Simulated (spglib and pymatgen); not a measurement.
## Ca₂VN₃ in C2/c

```cif
data_Ca16N24V8
_chemical_formula_sum 'Ca16 V8 N24'
_space_group_name_H-M_alt 'C2/c'
_space_group_IT_number 15
_space_group_name_Hall '-C 2yc'
_cell_length_a 5.59232
_cell_length_b 10.41464
_cell_length_c 11.61399
_cell_angle_alpha 90.000
_cell_angle_beta 92.215
_cell_angle_gamma 90.000
loop_
_atom_site_label
_atom_site_type_symbol
_atom_site_symmetry_multiplicity
_atom_site_Wyckoff_symbol
_atom_site_fract_x
_atom_site_fract_y
_atom_site_fract_z
_atom_site_occupancy
Ca1 Ca 8 f 0.27154 0.11254 0.57692 1
Ca2 Ca 8 f 0.26011 0.20296 0.14768 1
V1 V 8 f 0.26655 0.49976 0.16236 1
N1 N 4 e 0.00000 0.08894 0.75000 1
N2 N 4 e 0.00000 0.49444 0.25000 1
N3 N 8 f 0.17662 0.16303 0.37091 1
N4 N 8 f 0.21601 0.40737 0.03792 1
```

**Question.** How many optical modes are there at Γ, of which symmetry, and which show in IR and Raman spectra?

**Answer.** Point group 2/m, 24 atoms in the primitive cell, 72 modes. Γ = 17Ag + 19Bg + 17Au + 19Bu. Acoustic: Au + 2Bu. IR active: 16Au + 17Bu. Raman active: 17Ag + 19Bg. Silent: none. (Labels as in phonopy's character tables, standard setting.)

Coordinates from mp-17892 of the Materials Project (computed, not measured). Worked out with spglib and pymatgen to 0.01 Å.
